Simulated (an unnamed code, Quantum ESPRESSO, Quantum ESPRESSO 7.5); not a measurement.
**Tuning the work function of Ir(111)**

Wanted: work-function changes of Ir(111) along a row of adsorbates.

Calculated with Quantum ESPRESSO 7.5; plane-wave DFT, PBEsol, GBRV ultrasoft pseudopotentials (geometry by the unnamed code with PAW datasets; geometry under PBE).

**Measured values to reproduce.**

For Ir (clean (111) face), “Anisotropic work function of elemental crystals” (2019, arxiv:1902.07811) quotes earlier work: work function (clean (111) face) 5.78 eV.

Report form: the programs' logs are mostly left out.

### 1. Starting point

The cell holds 5 atoms: 5 Ir. Its edges and angles: a = 2.715 Å, b = 2.715 Å, c = 24.868 Å, α = 90.0°, β = 90.0°, γ = 60.0°. It derives from Ir. Vacuum lies along c.

This is the clean slab. Each overlayer is one atom a surface cell, set on the fcc site and held there by symmetry.

### 2. Geometry from the unnamed code, clean face

A relaxation in the unnamed code fixes the structure of this slab for the runs on it.

Input file input.yaml:

```yaml
crystal:
  lattice:
    - [2.7152900398, 0.0, 0.0]
    - [1.3576450199, 2.3515101531, 0.0]
    - [0.0, 0.0, 24.8681001348]
  atoms:
    - { symbol: Ir, position: [0.6666666667, 0.6666666667, 0.3216972731] }
    - { symbol: Ir, position: [0.0, 0.0, 0.4108486365] }
    - { symbol: Ir, position: [0.3333333333, 0.3333333333, 0.5] }
    - { symbol: Ir, position: [0.6666666667, 0.6666666667, 0.5891513635] }
    - { symbol: Ir, position: [0.0, 0.0, 0.6783027269] }
kpoints:
  mp_grid: { grid: [12, 12, 1] }
hamiltonian:
  xc: pbe
scf:
  occupations: { method: fermi_dirac, width: 0.1 }
  convergence: { dr2_threshold: 1.0e-08 }
efield:
  axis: 3
  dipole_correction: true
  ramp_position: 0.97
  ramp_width: 0.04
relax:
  f_tol: 0.01
  constraints: [{ sites: [0, 1, 2] }]
output:
  write_potential: true
  write_density: true
  volumetric_format: npy
```

The run is started by

```console
$ dft run input.yaml --threads 4 --pin off --max-ram 8192MiB --backend cpu --events-out ev --progress --plain --runs-dir out
```

Wall time 12 s (4 threads of Arm Neoverse V2, shared host); peak memory 0.51 GiB.

Relaxation path:

```csv
step,energy less that of the first step (eV),largest force component (eV/Å)
1,0.0000,0.3399
2,-0.0004,0.3070
3,-0.0036,0.0071
```

The atoms that moved most (Å):

```csv
atom,dx,dy,dz,length
Ir4,0.000,0.000,0.023,0.023
Ir5,0.000,0.000,0.006,0.006
```

The relaxed structure:

```xyz
5
Lattice="2.7153 0.0000 0.0000 1.3576 2.3515 0.0000 0.0000 0.0000 24.8681" Properties=species:S:1:pos:R:3
Ir    2.7153    1.5677    8.0000
Ir    0.0000    0.0000   10.2170
Ir    1.3576    0.7838   12.4341
Ir    2.7153    1.5677   14.6741
Ir    0.0000    0.0000   16.8741
```

 Held were the atoms numbered 1, 2 and 3; the forces quoted are those on the free ones.

Numbers from this step:

| Property | Result |
| --- | --- |
| free energy | -59674.8237 eV |
| energy at zero smearing | -59674.7365 eV |
| smearing term TS | 0.1745 eV |
| Fermi energy | 8.392 eV |
| symmetry operations | 6 |
| work function of the upper face | 5.526 eV |
| work function of the lower face | 5.523 eV |
| dipole along the normal | -1.32e-4 e·Å |

### 3. SCF with pw.x, clean face

Open boundaries by another road: assume_isolated = 'esm' with bc1, the slab centred on z = 0.

Level of this step: plane-wave DFT, PBEsol, GBRV ultrasoft pseudopotentials (Quantum ESPRESSO 7.5).

Input file clean.esm.in:

```
&control
  prefix = 'clean.esm'
  outdir = './out'
  pseudo_dir = './pseudo'
  calculation = 'scf'
  tprnfor = .true.
/
&system
  ibrav = 0
  nat = 5
  ntyp = 1
  ecutwfc = 40
  ecutrho = 200
  occupations = 'smearing'
  smearing = 'mv'
  degauss = 0.02
  assume_isolated = 'esm'
  esm_bc = 'bc1'
/
&electrons
  conv_thr = 1e-07
  mixing_beta = 0.4
  electron_maxstep = 120
  mixing_mode = 'local-TF'
/
ATOMIC_SPECIES
  Ir  192.2170  ir_pbesol_v1.2.uspp.F.UPF
CELL_PARAMETERS angstrom
  2.71529003979442 0.00000000000000 0.00000000000000
  1.35764501989721 2.35151015310483 0.00000000000000
  0.00000000000000 0.00000000000000 24.86810013480000
ATOMIC_POSITIONS crystal
  Ir  0.666666666667 0.666666666667 -0.178423793756
  Ir  0.000000000000 0.000000000000 -0.089272430356
  Ir  0.333333333333 0.333333333333 -0.000121066856
  Ir  0.666666666667 0.666666666667 0.089956983737
  Ir  -0.000000000000 0.000000000000 0.178423793756
K_POINTS automatic
  12 12 1 0 0 0
```

The run is started by

```console
$ OMP_NUM_THREADS=1 mpirun -n 4 pw.x -nk 4 -in clean.esm.in > clean.esm.out
```

Numbers from this step:

| Item | Value |
| --- | --- |
| free energy | -12355.9527 eV |
| Fermi energy | -5.652 eV |
| vacuum line at the lower end of the cell, over the Fermi level | 5.642 eV |
| vacuum line at the upper end of the cell, over the Fermi level | 5.663 eV |

The potential energy, planar mean oscillates, so the rows of the table below give means over windows of 2.19 Å about each position, cut where the curve ends. Its maxima inside the range that stand out by 2 % of the span (Å: eV): -3.3: -1.41, -1.1: -1.70, 1.1: -1.46, 3.3: -1.57. Its minima: -4.5: -26.5, -2.2: -27.0, 0.0: -26.9, 2.2: -26.9, 4.5: -26.5.

Electrostatic potential energy of an electron; zero at the Fermi level. Table of potential energy, planar mean by z; means over each step:

z (Å), potential energy, planar mean (eV) and a bar from the least value:
```
   -11.33        5.6 ##############################
    -9.14        5.6 ##############################
    -6.96        5.4 ##############################
    -4.77      -12.6 ##
    -2.58      -14.0 
    -0.39      -14.1 
     1.80      -13.9 
     3.99      -13.8 
     6.18        3.3 ##########################
     8.37        5.7 ##############################
    10.56        5.7 ##############################
```

The vacuum levels are read from the outermost 0.7 Å of the cell on either side.

The run needed 29 iterations to bring the estimated error under 1e-07 Ry; the largest force on any atom, held or free, is 0.61 eV/Å.

Inside the slab this potential holds the local part of the pseudopotentials, which can be repulsive at the nuclei; only its value in the vacuum has a meaning of its own.

### 4. Projected density of states, clean face

projwfc.x splits the states by atom and orbital; the spilling says how much the atomic basis misses.

Input file clean.pdos.in:

```
&projwfc
  prefix = 'clean.esm'
  outdir = './out'
  filpdos = 'clean.pdos'
  Emin = -13.652
  Emax = -1.652
  DeltaE = 0.1
  ngauss = 0
  degauss = 0.01
/
```

The run is started by

```console
$ OMP_NUM_THREADS=1 mpirun -n 4 projwfc.x -in clean.pdos.in > clean.pdos.out
```

Numbers from this step:

* spilling of the projection: 0.001

Projected DOS an atom over height of the atomic layer and energy from the Fermi level. Columns are the atomic layers from the bottom up.

Ten even steps from '0' (0.17 states/eV) to '9' (2.05 states/eV), each cell a mean:
```
35653
67776
63136
74446
64356
63336
73737
63436
64346
94458
96869
78887
35453
35653
55654
23242
34343
57475
25552
15551
03330
01110
```
Columns: height of the atomic layer (Å) from -4.44 to 4.44; rows upwards: energy from the Fermi level (eV) from -8.00 to 1.20.

The atomic orbitals miss 0.1 % of the occupied states; for empty states the projections can miss much more.

### 5. Relaxation with the unnamed code, Na overlayer

Level of this step: plane-wave DFT, PBE, unnamed-code PAW (unnamed code).

System of this step: Ir(111), 5 layers, one monolayer of Na on fcc sites. The cell holds 6 atoms: 5 Ir and 1 Na. Cell: a = 2.715 Å, b = 2.715 Å, c = 27.868 Å, α = 90.0°, β = 90.0°, γ = 60.0°. It derives from Ir. Vacuum lies along c.

input.yaml, the sections that differ from step 2:

```yaml
crystal:
  lattice:
    - [2.7152900398, 0.0, 0.0]
    - [1.3576450199, 2.3515101531, 0.0]
    - [0.0, 0.0, 27.8681001348]
  atoms:
    - { symbol: Ir, position: [0.6666666667, 0.6666666667, 0.2978315694] }
    - { symbol: Ir, position: [0.0, 0.0, 0.3773857917] }
    - { symbol: Ir, position: [0.3333333333, 0.3333333333, 0.4569400141] }
    - { symbol: Ir, position: [0.6666666667, 0.6666666667, 0.5364942364] }
    - { symbol: Ir, position: [0.0, 0.0, 0.6160484587] }
    - { symbol: Na, position: [0.3333333333, 0.3333333333, 0.7107647955] }
# kpoints, hamiltonian, scf, efield, relax, output: as in step 2
```

The run is started by

```console
$ dft run input.yaml --threads 4 --pin off --max-ram 8192MiB --backend cpu --events-out ev --progress --plain --runs-dir out
```

The job ended after 16 s (4 threads; peak memory 0.56 GiB; 62 s of CPU time).

The steps of the relaxation:

```
step  energy less that of the first step (eV)  largest force component (eV/Å)
   1                                   0.0000                          0.2166
   2                                   0.0186                          0.4397
   3                                  -0.0069                          0.0397
   4                                  -0.0072                          0.0041
```

Relaxation step 2 was tried and not accepted.

The atoms that moved most (Å):

| atom | dx | dy | dz | length |
| --- | --- | --- | --- | --- |
| Ir5 | 0.000 | 0.000 | 0.037 | 0.037 |
| Ir4 | 0.000 | 0.000 | 0.030 | 0.030 |
| Na6 | 0.000 | 0.000 | -0.012 | 0.012 |

The relaxed structure:

```cif
data_structure
_symmetry_space_group_name_H-M 'P 1'
_symmetry_Int_Tables_number 1
_cell_length_a 2.7153
_cell_length_b 2.7153
_cell_length_c 27.8681
_cell_angle_alpha 90.000
_cell_angle_beta 90.000
_cell_angle_gamma 60.000
_cell_volume 177.94
loop_
_atom_site_label
_atom_site_type_symbol
_atom_site_fract_x
_atom_site_fract_y
_atom_site_fract_z
_atom_site_occupancy
Ir1 Ir 0.66667 0.66667 0.29783 1
Ir2 Ir 0.00000 0.00000 0.37739 1
Ir3 Ir 0.33333 0.33333 0.45694 1
Ir4 Ir 0.66667 0.66667 0.53757 1
Ir5 Ir 0.00000 0.00000 0.61738 1
Na6 Na 0.33333 0.33333 0.71034 1
```

The relaxation lowers the energy by 1 meV an atom. Held were the atoms numbered 1, 2 and 3; the forces quoted are those on the free ones.

Numbers from this step:

```
free energy                     : -61161.1371 eV
energy at zero smearing         : -61161.0463 eV
smearing term TS                : 0.1818 eV
Fermi energy                    : 8.487 eV
work function of the upper face : 3.759 eV
work function of the lower face : 5.530 eV
dipole along the normal         : 0.06252 e·Å
```

### 6. SCF with pw.x, Na overlayer

Level of this step: plane-wave DFT, PBEsol, GBRV ultrasoft pseudopotentials (Quantum ESPRESSO 7.5).

Input file Na.esm.in:

```
&control
  prefix = 'Na.esm'
  outdir = './out'
  pseudo_dir = './pseudo'
  calculation = 'scf'
  tprnfor = .true.
/
&system
  ibrav = 0
  nat = 6
  ntyp = 2
  ecutwfc = 40
  ecutrho = 200
  occupations = 'smearing'
  smearing = 'mv'
  degauss = 0.02
  assume_isolated = 'esm'
  esm_bc = 'bc1'
/
&electrons
  conv_thr = 1e-07
  mixing_beta = 0.4
  electron_maxstep = 120
  mixing_mode = 'local-TF'
/
ATOMIC_SPECIES
  Ir  192.2170  ir_pbesol_v1.2.uspp.F.UPF
  Na  22.9898  na_pbesol_v1.5.uspp.F.UPF
CELL_PARAMETERS angstrom
  2.71529003979442 0.00000000000000 0.00000000000000
  1.35764501989721 2.35151015310483 0.00000000000000
  0.00000000000000 0.00000000000000 27.86810013480000
ATOMIC_POSITIONS crystal
  Ir  0.666666666667 0.666666666667 -0.206252873791
  Ir  0.000000000000 0.000000000000 -0.126698651491
  Ir  0.333333333333 0.333333333333 -0.047144429091
  Ir  0.666666666667 0.666666666667 0.033488816793
  Ir  0.000000000000 -0.000000000000 0.113292228782
  Na  0.333333333333 0.333333333333 0.206252873791
K_POINTS automatic
  12 12 1 0 0 0
```

The run is started by

```console
$ OMP_NUM_THREADS=1 mpirun -n 4 pw.x -nk 4 -in Na.esm.in > Na.esm.out
```

The run ended without convergence. The estimated SCF accuracy went from 1.84e+03 Ry in the first cycle kept to 0.318 Ry at best and 0.808 Ry in the last.

More iterations help only where the error still falls; otherwise the mixing, the start or the set-up has to change.

### 7. Relaxation with the unnamed code, Mg overlayer

Level of this step: plane-wave DFT, PBE, unnamed-code PAW (unnamed code).

System of this step: Ir(111), 5 layers, one monolayer of Mg on fcc sites. The cell holds 6 atoms: 5 Ir and 1 Mg. Cell: a = 2.715 Å, b = 2.715 Å, c = 27.868 Å, α = 90.0°, β = 90.0°, γ = 60.0°. It derives from Ir. Vacuum lies along c.

input.yaml, as its differences from the input of step 5:

```diff
@@ -11,3 +11,3 @@
     - { symbol: Ir, position: [0.0, 0.0, 0.6160484587] }
-    - { symbol: Na, position: [0.3333333333, 0.3333333333, 0.7107647955] }
+    - { symbol: Mg, position: [0.3333333333, 0.3333333333, 0.7001625161] }
 kpoints:
```

The run is started by

```console
$ dft run input.yaml --threads 4 --pin off --max-ram 8192MiB --backend cpu --events-out ev --progress --plain --runs-dir out
```

Elapsed: 16 s, on 4 threads; peak memory 0.56 GiB; 59 s of CPU time.

The steps of the relaxation:

| step | energy less that of the first step (eV) | largest force component (eV/Å) |
| --- | --- | --- |
| 1 | 0.0000 | 0.3839 |
| 2 | 0.0015 | 0.3130 |
| 3 | -0.0092 | 0.0262 |
| 4 | -0.0093 | 0.0022 |

Relaxation step 2 was tried and not accepted.

Forces are held to the 6 operations that the run works with; a distortion that breaks them can't arise in this run.

The atoms that moved most (Å):

```csv
atom,dx,dy,dz,length
Ir5,0.000,0.000,0.050,0.050
Ir4,0.000,0.000,0.023,0.023
Mg6,0.000,0.000,0.007,0.007
```

Final coordinates:

```xyz
6
Lattice="2.7153 0.0000 0.0000 1.3576 2.3515 0.0000 0.0000 0.0000 27.8681" Properties=species:S:1:pos:R:3
Ir    2.7153    1.5677    8.3000
Ir    0.0000    0.0000   10.5170
Ir    1.3576    0.7838   12.7341
Ir    2.7153    1.5677   14.9745
Ir    0.0000    0.0000   17.2177
Mg    1.3576    0.7838   19.5194
```

The relaxation lowers the energy by 2 meV an atom. Held were the atoms numbered 1, 2 and 3; the forces quoted are those on the free ones.

Read from the output:

* free energy: -61599.1205 eV
* energy at zero smearing: -61599.0412 eV
* smearing term TS: 0.1586 eV
* Fermi energy: 8.524 eV
* work function of the upper face: 4.147 eV
* work function of the lower face: 5.533 eV
* dipole along the normal: 0.04891 e·Å

### 8. Ground state, Mg overlayer

Level of this step: plane-wave DFT, PBEsol, GBRV ultrasoft pseudopotentials (Quantum ESPRESSO 7.5).

Input file Mg.esm.in:

```
&control
  prefix = 'Mg.esm'
  outdir = './out'
  pseudo_dir = './pseudo'
  calculation = 'scf'
  tprnfor = .true.
/
&system
  ibrav = 0
  nat = 6
  ntyp = 2
  ecutwfc = 40
  ecutrho = 200
  occupations = 'smearing'
  smearing = 'mv'
  degauss = 0.02
  assume_isolated = 'esm'
  esm_bc = 'bc1'
/
&electrons
  conv_thr = 1e-07
  mixing_beta = 0.4
  electron_maxstep = 120
  mixing_mode = 'local-TF'
/
ATOMIC_SPECIES
  Ir  192.2170  ir_pbesol_v1.2.uspp.F.UPF
  Mg  24.3050  mg_pbesol_v1.4.uspp.F.UPF
CELL_PARAMETERS angstrom
  2.71529003979442 0.00000000000000 0.00000000000000
  1.35764501989721 2.35151015310483 0.00000000000000
  0.00000000000000 0.00000000000000 27.86810013480000
ATOMIC_POSITIONS crystal
  Ir  0.666666666667 0.666666666667 -0.201294223764
  Ir  0.000000000000 0.000000000000 -0.121740001464
  Ir  0.333333333333 0.333333333333 -0.042185779064
  Ir  0.666666666667 0.666666666667 0.038209351873
  Ir  0.000000000000 0.000000000000 0.118700836686
  Mg  0.333333333333 0.333333333333 0.201294223764
K_POINTS automatic
  12 12 1 0 0 0
```

The run is started by

```console
$ OMP_NUM_THREADS=1 mpirun -n 4 pw.x -nk 4 -in Mg.esm.in > Mg.esm.out
```

This step gave:

* free energy: -14058.8970 eV
* Fermi energy: -4.938 eV
* vacuum line at the lower end of the cell, over the Fermi level: 5.679 eV
* vacuum line at the upper end of the cell, over the Fermi level: 4.197 eV

The potential energy, planar mean oscillates, so the rows of the table below give means over windows of 2.27 Å about each position, cut where the curve ends. Its maxima inside the range that stand out by 2 % of the span (Å: eV): -4.5: -1.39, -2.3: -1.68, 0.0: -1.47, 2.2: -1.26, 4.5: -0.162. Its minima: -5.6: -26.5, -3.4: -27.0, -1.2: -26.9, 1.1: -27.0, 3.2: -26.6, 5.6: -15.9.

Electrostatic potential energy of an electron; zero at the Fermi level. Table of potential energy, planar mean by z; means over each step:

```
 z (Å)  potential energy, planar mean (eV)
-12.79                                5.68
-10.53                                5.68
 -8.26                                5.47
 -5.99                               -11.9
 -3.72                               -13.7
 -1.45                               -13.7
  0.82                               -13.6
  3.09                               -13.3
  5.36                               -6.97
  7.63                                3.02
  9.90                                4.19
 12.17                                4.20
```

The covered face stands at 4.20 eV against 5.66 eV when clean.

Inside the slab this potential holds the local part of the pseudopotentials, which can be repulsive at the nuclei; only its value in the vacuum has a meaning of its own.

### 9. Projections on atomic orbitals, Mg overlayer

Input file Mg.pdos.in:

```
&projwfc
  prefix = 'Mg.esm'
  outdir = './out'
  filpdos = 'Mg.pdos'
  Emin = -12.938
  Emax = -0.938
  DeltaE = 0.1
  ngauss = 0
  degauss = 0.01
/
```

The run is started by

```console
$ OMP_NUM_THREADS=1 mpirun -n 4 projwfc.x -in Mg.pdos.in > Mg.pdos.out
```

Read from the output:

* spilling of the projection: 0.0029

Projected DOS an atom over height of the atomic layer and energy from the Fermi level. Columns are the atomic layers from the bottom up.

Ten even steps from '_' (0.02 states/eV) to '@' (2.14 states/eV), each cell a mean:
```
--==++--==__
++**##**==__
##**++++==__
**------++__
##++====++__
++==::++++__
##--**==##..
**======**..
**======**__
##==--++**__
@@**##**##__
##%%%%%%@@__
==**++****__
==++**++++__
==++++==++__
--==--==**__
--==--==++__
++##==++==__
::++++++==__
::**++++::__
..------..__
__..::....__
```
Columns: height of the atomic layer (Å) from -5.61 to 5.61; rows upwards: energy from the Fermi level (eV) from -8.00 to 1.40.

The atomic orbitals miss 0.3 % of the occupied states; for empty states the projections can miss much more.

### 10. Relaxation with the unnamed code, Al overlayer

Level of this step: plane-wave DFT, PBE, unnamed-code PAW (unnamed code).

System of this step: Ir(111), 5 layers, one monolayer of Al on fcc sites. The cell holds 6 atoms: 5 Ir and 1 Al. Cell: a = 2.715 Å, b = 2.715 Å, c = 27.868 Å, α = 90.0°, β = 90.0°, γ = 60.0°. It derives from Ir. Vacuum lies along c.

input.yaml, as its differences from the input of step 7:

```diff
@@ -11,3 +11,3 @@
     - { symbol: Ir, position: [0.0, 0.0, 0.6160484587] }
-    - { symbol: Mg, position: [0.3333333333, 0.3333333333, 0.7001625161] }
+    - { symbol: Al, position: [0.3333333333, 0.3333333333, 0.6913760895] }
 kpoints:
```

The run is started by

```console
$ dft run input.yaml --threads 4 --pin off --max-ram 8192MiB --backend cpu --events-out ev --progress --plain --runs-dir out
```

It took 19 s on 4 threads; peak memory 0.54 GiB.

[end of part 1 of 2]

[Logs are printed without paths, hosts, clocks, repeated set-up lines and the standing remarks that a program may print on its own settings, such as how far it seeks lower states.]

[Hosts, paths, dates, database ids (printed as entryN), source tags and the programs' standing remarks are cut or masked in the printed files.]

[Maps of the electrostatic potential energy from the unnamed code leave out the sawtooth potential of an applied field or a dipole correction, so their vacuum need not be flat; planar profiles and work functions include it.]
